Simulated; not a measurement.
# LiSnBr3 (model cell, started as cubic perovskite with Sn in the octahedra): a soft mode frozen in, part 3 of 3

Aim: this structure of LiSnBr3 (model cell, started as cubic perovskite with Sn in the octahedra) is to be tested for unstable modes, and one is followed downhill.

DFT PBEsol, scalar-relativistic, plane waves, PAW; PAW set soft_1.

So far. Step 5 (Energy along the mode, all amplitudes (two of the runs …): The lowest of the steps tried is the last one, at 0.6 Å, 25.8 meV/atom below the parent; the bottom of the well need not coincide with a step. Step 7 (The new phase in its own primitive cell): The largest force component left is 0.92 meV/Å and the pressure is 0.000 GPa, within the tolerances set. The cell now holds 40.18 Å³/atom. The relaxed cell has a = 7.842, c = 11.316 Å (conventional setting).

The structure was built from a prototype and need not be the compound's stable phase.

In doubt: the program warns that the response may not be converged on this k-mesh, which bears on the force constants and all frequencies.

## 8. Modes of the new phase, occupations fixed

A relaxed structure may still be a saddle point, so its zone-centre modes are computed. The response to a homogeneous field gives the Born charges and the dielectric tensor.

input.yaml reads:

```yaml
crystal:
  lattice:
    - [3.920983049, 2.2637806188, 3.77192545]
    - [-3.920983049, 2.2637806188, 3.77192545]
    - [0.0, -4.5275612376, 3.77192545]
  atoms:
    - { symbol: Li, position: [0.8099872508, 0.8099872508, 0.8099872508] }
    - { symbol: Sn, position: [0.5111967702, 0.5111967702, 0.5111967702] }
    - { symbol: Br, position: [0.5445305301, 0.0345544883, 0.5445305301] }
    - { symbol: Br, position: [0.0345544883, 0.5445305301, 0.5445305301] }
    - { symbol: Br, position: [0.5445305301, 0.5445305301, 0.0345544883] }
kpoints:
  mp_grid: { grid: [6, 6, 6] }
hamiltonian:
  xc: pbesol
  pseudopotentials: { kind: paw, paw: { folder: soft_1 }, xc_functional: pbe }
scf:
  occupations: { method: fixed }
output:
  eigenvalues: true
phonons:
  method: dfpt
  dielectric: true
  rigid_motions: translations
```

Command:

```
dft run input.yaml --threads 4 --pin off --max-ram 16384MiB --backend cpu --events-out ev --progress --plain --runs-dir out
```

Numbers of over 12 decimals in the logs are rounded to 6 here.

What it wrote:

```text
[...]
Crystal: 5 atoms, lattice volume = 200.883 Å³
Basis set: ecut = 420 eV, 3901 PW (Γ), exchange–correlation on 80×80×80 points (8 copies of the dense FFT grid, shifted against one another)
Bands: 24, of which v1, the nominal top of the filled ones, is band 19 counted from 1 (18 counted from 0)
Symmetry: 6 space group operations
k-points: 112 of 216 (irreducible under 1 space group operation, time reversal used)
[...]
SCF iter   1: F=—  HF=-14367.704582 eV  |F-HF|=—  |Δ(HF+E_count)|=         —  Δρ=2.34e-2  dr2=1.73e0  ethr=3.10e-3  ⟨swp⟩=5.0  Hψ=11922  notcnv=0  defer=282
[...]
SCF iter  11: F=-14367.092166 eV  HF=-14367.092166 eV  |F-HF|=9.46e-11  |Δ(HF+E_count)|=  9.64e-10  Δρ=1.52e-7  dr2=6.69e-11  ethr=1.00e-12  ⟨swp⟩=15.5  Hψ=20538  notcnv=0
SCF 1 converged in 11 iterations: F = -14367.092166 eV  dr2 = 6.69e-11
[...]
NSCF: frozen V_eff on 6 k-points
[...]
── the response to a field inside a basis, on 8×8×8 k-points: an SCF that follows is theirs, and a resumed run solves both again ──
Bands: 20, of which v1, the nominal top of the filled ones, is band 19 counted from 1 (18 counted from 0)
k-points: 60
[...]
Eigensolver: Dense (60 Hₖ)
SCF iter   1: F=—  HF=-14367.082716 eV  |F-HF|=—  |Δ(HF+E_count)|=         —  Δρ=1.01e-4  dr2=1.93e-5  ethr=1.00e-1
[...]
SCF iter   4: F=-14367.082717 eV  HF=-14367.082717 eV  |F-HF|=5.82e-9  |Δ(HF+E_count)|=   9.66e-8  Δρ=1.36e-6  dr2=4.68e-9  ethr=3.31e-10
SCF 1 converged in 4 iterations: F = -14367.082717 eV  dr2 = 4.68e-9
[...]
WARN: field response: ε∞ stands inside a basis, on 8×8×8 points; the force constants stand on the 6×6×6 k-mesh, whose period is 9.45 times the interband length at k = (-0.5000, -0.5000, -0.5000), direct gap 0.956 eV, under 14: take them and everything formed from them as unconverged, and compare with a denser kpoints.mp_grid
SCF converged after 11 iterations
Free energy (F): -14367.092166 eV
[...]
Internal energy: -14367.092166 eV  (E = F + TS)
E sigma→0 (E₀):  -14367.092166 eV
Fermi energy:    1.781028 eV
[...]
--- Band table (eV; the first three rows and the last of 112) ---
  k-point 0: bands = [... 15 lower, -1.0693, -0.5794, -0.5794, -0.3401, 4.5652, 5.8527, 6.3622, 6.3622, ... 1 higher]
  k-point 1: bands = [... 15 lower, -1.0436, -0.6180, -0.5963, -0.3861, 4.7487, 5.6711, 6.0571, 6.2920, ... 1 higher]
  k-point 2: bands = [... 15 lower, -0.9872, -0.7499, -0.4383, -0.3254, 4.4678, 5.2341, 6.0546, 6.2016, ... 1 higher]
  k-point 111: bands = [... 15 lower, -0.4242, -0.4242, -0.1005, 1.7810, 2.7370, 2.8934, 2.8934, 5.8411, ... 1 higher]
--- Phonons (Γ-DFPT): 6 representative perturbations + reference, on 112 of 216 k-points (Σ response iterations 22) ---
  k mesh reduced under 1 symmetry operation, with k and −k counted as one. Each operation leaves every solved perturbation unchanged. A smaller set is not considered because the run solves the response to a homogeneous field
  ASR residual: 2.475e-4 → 0.000e0 eV/Å²; symmetrization residual: 1.388e-5 eV/Å²
  ASR residual per site (eV/Å²): 3.83e-5 2.48e-4 8.32e-5 8.32e-5 8.98e-5
[...]
ε∞ (high-frequency dielectric tensor):
        5.024496    -0.000000    -0.000000
       -0.000000     5.024496    -0.000000
       -0.000000    -0.000000     5.853543
  softest optical mode at Γ: -2.84 cm⁻¹; the repairs (sum rule, projections) moved no ω² at Γ by more than (3.11 cm⁻¹)²
  that mode's ω² lies WITHIN that bound: the repairs may have decided its sign
  Born effective charges Z* (e; rows j = field, columns β = displacement):
    site 0:
         1.22707   -0.00000   -0.00000
         0.00000    1.22707    0.00000
        -0.00000    0.00000    0.79076
    site 1:
         3.97043   -0.00000   -0.00000
        -0.00000    3.97043   -0.00000
         0.00000   -0.00000    4.53740
    site 2:
        -2.42505    1.19954    1.46189
         1.19954   -1.03995   -0.84402
         1.57629   -0.91007   -1.77605
    site 3:
        -2.42505   -1.19954   -1.46189
        -1.19954   -1.03995   -0.84402
        -1.57629   -0.91007   -1.77605
    site 4:
        -0.34740   -0.00000    0.00000
         0.00000   -3.11761    1.68804
        -0.00000    1.82015   -1.77605
  Z* charge neutrality: 3.745e-3 e pre-enforcement
  solved inside a basis spanned on kpoints, on 8×8×8 k-points transformed towards the longest dipole: ε∞ is read to err by 2.5e-2, Z* by 3.3e-2 e (field_mesh: kpoints solves on kpoints); Z* is corrected for what the basis lacks
  optical modes at Γ without the LO–TO term, one row a degenerate level:
      ω (cm⁻¹)  modes    IR ((D/Å)²/amu)
         -2.84      1             0.0000
         34.89      2             0.8555
         45.71      2             0.4777
         78.98      1             0.0654
         94.06      2            14.7194
        106.79      1            10.2958
        264.70      1             1.3206
        281.71      2            11.0774
  optical modes at Γ + LO–TO along q̂ = [1.0000, 0.0000, 0.0000]:
      ω (cm⁻¹)  modes    IR ((D/Å)²/amu)
         -2.84      1             0.0000
         34.89      1             0.4277
         37.96      1             0.0243
         45.71      1             0.2389
         47.73      1             0.0310
         78.98      1             0.0654
         94.06      1             7.3597
        106.79      1            10.2958
        150.02      1             5.2467
        264.70      1             1.3206
        281.71      1             5.5387
        306.52      1             8.2630
  optical modes at Γ + LO–TO along q̂ = [0.0000, 1.0000, 0.0000]:
      ω (cm⁻¹)  modes    IR ((D/Å)²/amu)
         -2.84      1             0.0000
         34.89      1             0.4277
[...]
150.02      1             5.2467
        264.70      1             1.3206
        281.71      1             5.5387
        306.52      1             8.2630
  optical modes at Γ + LO–TO along q̂ = [0.0000, 0.0000, 1.0000]:
      ω (cm⁻¹)  modes    IR ((D/Å)²/amu)
         -2.84      1             0.0000
         34.89      2             0.8555
         45.71      2             0.4777
         79.14      1             0.0030
         94.06      2            14.7194
        170.68      1             9.0279
        271.11      1             2.6510
        281.71      2            11.0774
```

The job ended after 2 min (4 threads of Arm Neoverse V2, shared host; peak memory 2.3 GiB; 7.7 min of CPU time).

This step gave:

| Property | Result |
| --- | --- |
| sum-rule residual before enforcement | 2.48e-4 eV/Å² |
| miss of the charge sum rule | 0.003745 e |
| estimated error of the dielectric tensor | 0.02518 |
| estimated error of the Born charges | 0.03321 e |
| point group | 3m |
| highest optical mode at the zone centre (no LO-TO term) | 281.7 cm⁻¹ |
| lowest optical zone-centre mode | -2.84 cm⁻¹ |
| mean high-frequency dielectric constant | 5.301 |
| largest Born charge (third of the trace) | 4.159 e |
| top of the zone-centre spectrum with the field | 306.5 cm⁻¹ |

Without the LO-TO term. Patterns of degenerate modes are one choice out of their space. Modes at Γ, with each element's share of the kinetic energy:

| mode | frequency (cm⁻¹) | symmetry | Li % | Sn % | Br % |
| --- | --- | --- | --- | --- | --- |
| 1 | -2.8 | A2 | 0 | 0 | 100 |
| 2 | 0.0 | acoustic | 2 | 32 | 66 |
| 3 | 0.0 | acoustic | 2 | 32 | 66 |
| 4 | 0.0 | acoustic | 2 | 32 | 66 |
| 5 | 34.9 | E | 2 | 8 | 91 |
| 6 | 34.9 | E | 2 | 8 | 91 |
| 7 | 45.7 | E | 2 | 13 | 85 |
| 8 | 45.7 | E | 2 | 13 | 85 |
| 9 | 79.0 | A1 | 4 | 32 | 64 |
| 10 | 94.1 | E | 1 | 46 | 53 |
| 11 | 94.1 | E | 1 | 46 | 53 |
| 12 | 106.8 | A1 | 1 | 35 | 64 |
| 13 | 264.7 | A1 | 93 | 0 | 7 |
| 14 | 281.7 | E | 94 | 0 | 6 |
| 15 | 281.7 | E | 94 | 0 | 6 |

Displacements in mode 5 (34.9 cm⁻¹), the largest set to 1:
```
Li1  0.60 -0.14  0.00
Sn2 -0.30  0.07  0.00
Br3  0.10  0.00  1.00
Br4  0.12 -0.07 -0.77
Br5  0.18 -0.02 -0.23
```

Displacements in mode 15 (281.7 cm⁻¹), the largest set to 1:
```
Li1  1.00  0.00  0.00
Sn2 -0.01  0.00  0.00
Br3 -0.04  0.02 -0.03
Br4 -0.04 -0.02  0.03
Br5  0.00  0.00  0.00
```

Optical modes at the zone centre, without and with the macroscopic field of the longitudinal modes; each column is sorted by frequency, so a row need not hold one and the same mode. Modes with and without the field, by row:

| rank among optical modes | no field (cm⁻¹) | q along (1, 0, 0) (cm⁻¹) | q along (0, 0, 1) (cm⁻¹) |
| --- | --- | --- | --- |
| 1 | -2.8 | -2.8 | -2.8 |
| 2 | 34.9 | 34.9 | 34.9 |
| 3 | 34.9 | 38 | 34.9 |
| 4 | 45.7 | 45.7 | 45.7 |
| 5 | 45.7 | 47.7 | 45.7 |
| 6 | 79 | 79 | 79.1 |
| 7 | 94.1 | 94.1 | 94.1 |
| 8 | 94.1 | 106.8 | 94.1 |
| 9 | 106.8 | 150 | 170.7 |
| 10 | 264.7 | 264.7 | 271.1 |
| 11 | 281.7 | 281.7 | 281.7 |
| 12 | 281.7 | 306.5 | 281.7 |

Born charge (rows field, columns displacement) (e), principal values of the symmetric part by kind of site:

| atom | atoms with these values | low | middle | high | mean |
| --- | --- | --- | --- | --- | --- |
| Li1 | 1 | 0.79 | 1.23 | 1.23 | 1.08 |
| Sn2 | 1 | 3.97 | 3.97 | 4.54 | 4.16 |
| Br3 | 3 | -4.32 | -0.57 | -0.35 | -1.75 |

In full for Br3:

```
-2.43  1.20  1.46
 1.20 -1.04 -0.84
 1.58 -0.91 -1.78
```

High-frequency dielectric tensor:

```
5.02 0.00 0.00
0.00 5.02 0.00
0.00 0.00 5.85
```

Transverse modes; imaginary modes are left out. Lines of the infrared spectrum (strongest = 100):

| position (cm⁻¹) | label | relative intensity |
| --- | --- | --- |
| 35 | E | 5.8 |
| 46 | E | 3.2 |
| 79 | A1 | 0.4 |
| 94 | E | 100 |
| 107 | A1 | 70 |
| 265 | A1 | 9.0 |
| 282 | E | 75 |

Before it was imposed, the acoustic sum rule was missed by 2.5e-4 eV/Å² and the charge sum rule by 0.0037 e. Small misses are needed for a sound result but don't prove that mesh and cutoff are converged. The lowest optical mode is slightly imaginary, 2.8i cm⁻¹, too near zero to call.

The log warns of the k mesh: “the force constants stand on the 6×6×6 k-mesh, whose period is 9.45 times the interband length at k = (-0.5000, -0.5000, -0.5000), direct gap 0.956 eV, under 14: take them and everything formed from them as unconverged”.

## 9. What came out

```
unstable mode of the parent                                                      : q = (0, 0, 0), 163i cm⁻¹
depth at the lowest point sampled                                                : 25.8 meV/atom
largest atomic shift at that point                                               : 0.6 Å
space group reached (within 0.01 Å)                                              : R3m
energy gained over the parent (first relaxation, on the mesh of the frozen mode) : 201 meV/atom
volume per atom, phase reached                                                   : 40.2 Å³
gap on the k-mesh, phase reached                                                 : 0.956 eV
lowest optical zone-centre mode, phase reached                                   : -2.8 cm⁻¹
highest optical mode at the zone centre (no LO-TO term), phase reached           : 282 cm⁻¹
```

What this shows: Along this mode the structure falls into R3m, 201 meV/atom below the parent. At the parent's cell the well is 25.78 meV/atom deep on the steps tried, with its lowest point at a shift of 0.6 Å. That is the last step tried, so the steps alone don't bracket the bottom of the well. Relaxing atoms and cell changes the gain by +174.91 meV/atom against the lowest step (energies at zero smearing). Most of the total comes from this relaxation. The lowest mode at the zone centre of the new cell, 2.8i cm⁻¹, is too near zero to call. Of the 6 patterns followed to their end from this parent, this one ends 38.3 meV/atom above the lowest, Imma. Each path keeps the symmetry of its pattern, so a lower phase may lie along a pattern not tried. With the field response the log warns that the k mesh is coarse for the force constants too, so the frequencies may not be converged. In at least one run the field response is not settled by the k meshes in reach, so its dielectric tensor, Born charges and longitudinal modes are rough. An optical mode within 15 cm⁻¹ of zero is at the mercy of small errors in the force constants, and even its sign is uncertain. Spin-orbit coupling is left out, which can matter for the heavy elements here. The PAW files were made for PBE and serve the other functionals too. The starting cell was built on a prototype and not taken from a measurement, so the phase need not exist.

[Logs are printed without paths, hosts, clocks, repeated set-up lines and the standing remarks that a program may print on its own settings, such as how far it seeks lower states.]

[Hosts, paths, dates, database ids (printed as entryN), source tags and the programs' standing remarks are cut or masked in the printed files.]
